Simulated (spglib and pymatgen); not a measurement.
# S: a form to analyse

Given:

```yaml
crystal:
  lattice:
    - [10.80825, 0.00000, 0.00000]
    - [0.00000, 7.40969, 0.00000]
    - [-10.25483, 0.00000, 12.40380]
  atoms:
    - { symbol: S, position: [0.14900, 0.48196, 0.43697] }
    - { symbol: S, position: [0.85100, 0.51804, 0.56303] }
    - { symbol: S, position: [0.85100, 0.98196, 0.06303] }
    - { symbol: S, position: [0.14900, 0.01804, 0.93697] }
    - { symbol: S, position: [0.71616, 0.41465, 0.40956] }
    - { symbol: S, position: [0.28384, 0.58535, 0.59044] }
    - { symbol: S, position: [0.28384, 0.91465, 0.09044] }
    - { symbol: S, position: [0.71616, 0.08535, 0.90956] }
    - { symbol: S, position: [0.64775, 0.51065, 0.66395] }
    - { symbol: S, position: [0.35225, 0.48935, 0.33605] }
    - { symbol: S, position: [0.35225, 0.01065, 0.83605] }
    - { symbol: S, position: [0.64775, 0.98935, 0.16395] }
    - { symbol: S, position: [0.49065, 0.06409, 0.18827] }
    - { symbol: S, position: [0.50935, 0.93591, 0.81173] }
    - { symbol: S, position: [0.50935, 0.56409, 0.31173] }
    - { symbol: S, position: [0.49065, 0.43591, 0.68827] }
    - { symbol: S, position: [0.16698, 0.94016, 0.35144] }
    - { symbol: S, position: [0.83302, 0.05984, 0.64856] }
    - { symbol: S, position: [0.83302, 0.44016, 0.14856] }
    - { symbol: S, position: [0.16698, 0.55984, 0.85144] }
    - { symbol: S, position: [0.23073, 0.26668, 0.24161] }
    - { symbol: S, position: [0.76927, 0.73332, 0.75839] }
    - { symbol: S, position: [0.76927, 0.76668, 0.25839] }
    - { symbol: S, position: [0.23073, 0.23332, 0.74161] }
    - { symbol: S, position: [0.04015, 0.24968, 0.93117] }
    - { symbol: S, position: [0.95985, 0.75032, 0.06883] }
    - { symbol: S, position: [0.95985, 0.74968, 0.56883] }
    - { symbol: S, position: [0.04015, 0.25032, 0.43117] }
    - { symbol: S, position: [0.33313, 0.04350, 0.34199] }
    - { symbol: S, position: [0.66687, 0.95650, 0.65801] }
    - { symbol: S, position: [0.66687, 0.54350, 0.15801] }
    - { symbol: S, position: [0.33313, 0.45650, 0.84199] }
    - { symbol: S, position: [0.79830, 0.54414, 0.01662] }
    - { symbol: S, position: [0.20170, 0.45586, 0.98338] }
    - { symbol: S, position: [0.20170, 0.04414, 0.48338] }
    - { symbol: S, position: [0.79830, 0.95586, 0.51662] }
```

Q: Find the space group, the conventional cell and the occupied Wyckoff positions.

A: Monoclinic, point group 2/m, Pearson symbol mP36; the primitive cell holds 36 atoms. Sites, in one of the equivalent choices of origin:

Space group P2₁/c (No. 14); a = 10.808 Å, b = 7.410 Å, c = 16.094 Å, α = 90.00°, β = 129.58°, γ = 90.00°

```tsv
atom	site	symmetry	x	y	z
S	4e	1	0.1490	0.4820	0.4370
S	4e	1	0.2838	0.9146	0.0904
S	4e	1	0.3522	0.4893	0.3360
S	4e	1	0.4907	0.0641	0.1883
S	4e	1	0.8330	0.4402	0.1486
S	4e	1	0.2307	0.2667	0.2416
S	4e	1	0.0402	0.2503	0.4312
S	4e	1	0.3331	0.0435	0.3420
S	4e	1	0.2017	0.0441	0.4834
```

Coordinates from mp-557488 of the Materials Project (computed, not measured). By spglib and pymatgen, symprec 0.01 Å.
